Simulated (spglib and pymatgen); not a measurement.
Space group C2/m (No. 12); a = 20.615 Å, b = 4.018 Å, c = 9.743 Å, α = 90.00°, β = 104.71°, γ = 90.00°

| atom | site | symmetry | x | y | z |
|---|---|---|---|---|---|
| Rb | 2d | 2/m | 0.0000 | 0.5000 | 0.5000 |
| Cr | 2a | 2/m | 0.0000 | 0.0000 | 0.0000 |
| Cr | 4i | m | 0.3407 | 0.0000 | 0.0178 |
| Cr | 4i | m | 0.2960 | 0.0000 | 0.6688 |
| Te | 4i | m | 0.0741 | 0.5000 | 0.1557 |
| Te | 4i | m | 0.0872 | 0.0000 | 0.8285 |
| Te | 4i | m | 0.1714 | 0.0000 | 0.4912 |
| Te | 4i | m | 0.2387 | 0.0000 | 0.1569 |

### Question
Compute the powder pattern for Co Kα radiation (λ = 1.79026 Å).

### Answer
Simulated powder pattern, Co Kα, λ = 1.79026 Å (kinematic, ideal powder, no thermal factors, no anomalous dispersion; the 30 strongest lines at most, above 1 %, up to 2θ = 90°):

```json
[
 {"2θ (°)": "10.30", "d (Å)": "9.970", "I/Imax (%)": "12", "hkl": "(200)"},
 {"2θ (°)": "10.90", "d (Å)": "9.424", "I/Imax (%)": "22", "hkl": "(001)"},
 {"2θ (°)": "12.97", "d (Å)": "7.926", "I/Imax (%)": "13", "hkl": "(-2 0 1)"},
 {"2θ (°)": "33.11", "d (Å)": "3.141", "I/Imax (%)": "36", "hkl": "(003)"},
 {"2θ (°)": "33.42", "d (Å)": "3.113", "I/Imax (%)": "45", "hkl": "(-6 0 2)"},
 {"2θ (°)": "33.55", "d (Å)": "3.102", "I/Imax (%)": "100", "hkl": "(311)"},
 {"2θ (°)": "35.09", "d (Å)": "2.970", "I/Imax (%)": "75", "hkl": "(-3 1 2)"},
 {"2θ (°)": "35.82", "d (Å)": "2.911", "I/Imax (%)": "32", "hkl": "(601)"},
 {"2θ (°)": "39.61", "d (Å)": "2.642", "I/Imax (%)": "12", "hkl": "(-6 0 3)"},
 {"2θ (°)": "39.98", "d (Å)": "2.619", "I/Imax (%)": "20", "hkl": "(312)"},
 {"2θ (°)": "42.18", "d (Å)": "2.488", "I/Imax (%)": "22", "hkl": "(-3 1 3)"},
 {"2θ (°)": "43.05", "d (Å)": "2.440", "I/Imax (%)": "13", "hkl": "(602)"},
 {"2θ (°)": "47.92", "d (Å)": "2.204", "I/Imax (%)": "14", "hkl": "(-6 0 4)"},
 {"2θ (°)": "48.46", "d (Å)": "2.181", "I/Imax (%)": "22", "hkl": "(313)"},
 {"2θ (°)": "51.12", "d (Å)": "2.075", "I/Imax (%)": "8.5", "hkl": "(-3 1 4)"},
 {"2θ (°)": "52.92", "d (Å)": "2.009", "I/Imax (%)": "28", "hkl": "(020)"},
 {"2θ (°)": "53.47", "d (Å)": "1.990", "I/Imax (%)": "51", "hkl": "(-9 1 1)"},
 {"2θ (°)": "58.41", "d (Å)": "1.834", "I/Imax (%)": "14", "hkl": "(314)"},
 {"2θ (°)": "61.42", "d (Å)": "1.753", "I/Imax (%)": "20", "hkl": "(-3 1 5)"},
 {"2θ (°)": "62.47", "d (Å)": "1.726", "I/Imax (%)": "8.5", "hkl": "(604)"},
 {"2θ (°)": "63.80", "d (Å)": "1.694", "I/Imax (%)": "11", "hkl": "(-9 1 4)"},
 {"2θ (°)": "63.86", "d (Å)": "1.692", "I/Imax (%)": "12", "hkl": "(023)"},
 {"2θ (°)": "64.05", "d (Å)": "1.688", "I/Imax (%)": "14", "hkl": "(-6 2 2)"},
 {"2θ (°)": "64.90", "d (Å)": "1.668", "I/Imax (%)": "11", "hkl": "(912)"},
 {"2θ (°)": "65.19", "d (Å)": "1.662", "I/Imax (%)": "7.5", "hkl": "(12 0 0)"},
 {"2θ (°)": "65.55", "d (Å)": "1.653", "I/Imax (%)": "12", "hkl": "(621)"},
 {"2θ (°)": "69.49", "d (Å)": "1.571", "I/Imax (%)": "11", "hkl": "(006)"},
 {"2θ (°)": "74.15", "d (Å)": "1.485", "I/Imax (%)": "7.4", "hkl": "(-6 2 4)+(-1 1 6)"},
 {"2θ (°)": "86.26", "d (Å)": "1.309", "I/Imax (%)": "7.3", "hkl": "(624)"},
 {"2θ (°)": "87.74", "d (Å)": "1.292", "I/Imax (%)": "7.0", "hkl": "(331)"}
]
```

Coordinates from mp-975531 of the Materials Project (computed, not measured). By spglib and pymatgen, symprec 0.01 Å.
